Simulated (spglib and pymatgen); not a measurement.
```cif
data_B12Bi4O24
_chemical_formula_sum 'B12 Bi4 O24'
_space_group_name_H-M_alt 'Pca21'
_space_group_IT_number 29
_space_group_name_Hall 'P 2c -2ac'
_cell_length_a 18.44527
_cell_length_b 4.45608
_cell_length_c 4.28546
_cell_angle_alpha 90.000
_cell_angle_beta 90.000
_cell_angle_gamma 90.000
loop_
_atom_site_label
_atom_site_type_symbol
_atom_site_symmetry_multiplicity
_atom_site_Wyckoff_symbol
_atom_site_fract_x
_atom_site_fract_y
_atom_site_fract_z
_atom_site_occupancy
B1 B 4 a 0.42746 0.32803 0.35596 1
B2 B 4 a 0.00168 0.17531 0.38277 1
B3 B 4 a 0.28721 0.36480 0.33089 1
Bi1 Bi 4 a 0.66215 0.15716 0.30466 1
O1 O 4 a 0.01800 0.12805 0.02877 1
O2 O 4 a 0.43965 0.63865 0.43097 1
O3 O 4 a 0.35403 0.24218 0.46522 1
O4 O 4 a 0.28827 0.69092 0.33792 1
O5 O 4 a 0.43180 0.26287 0.02535 1
O6 O 4 a 0.27600 0.25284 0.01159 1
```

**Question.** Which lines does a powder of this crystal give with Cu Kα radiation (λ = 1.54184 Å)?

**Answer.** Simulated powder pattern, Cu Kα, λ = 1.54184 Å (kinematic, ideal powder, no thermal factors, no anomalous dispersion; the 30 strongest lines at most, above 1 %, up to 2θ = 90°):

| 2θ (°) | I/Imax (%) | hkl |
|---|---|---|
| 9.59 | 78 | (200) |
| 19.25 | 19 | (400) |
| 19.93 | 25 | (010) |
| 20.50 | 62 | (110) |
| 22.88 | 82 | (201) |
| 28.43 | 56 | (401) |
| 29.05 | 37 | (600) |
| 29.32 | 28 | (111) |
| 30.52 | 47 | (211) |
| 31.48 | 46 | (510) |
| 32.44 | 100 | (311) |
| 34.96 | 21 | (411) |
| 35.48 | 24 | (610) |
| 39.74 | 15 | (710) |
| 40.79 | 20 | (120) |
| 42.17 | 15 | (002) |
| 44.63 | 29 | (801) |
| 45.23 | 26 | (711) |
| 46.18 | 13 | (121) |
| 47.33 | 35 | (112) |
| 47.68 | 20 | (520) |
| 48.36 | 39 | (321) |
| 52.02 | 17 | (602) |
| 53.57 | 16 | (512) |
| 53.67 | 25 | (911) |
| 59.33 | 10 | (712) |
| 60.12 | 15 | (122) |
| 65.52 | 12 | (522) |
| 65.62 | 16 | (921) |
| 67.51 | 15 | (231) |

Structure: Materials Project mp-554718, relaxed with DFT. (spglib and pymatgen; tolerance 0.01 Å.)
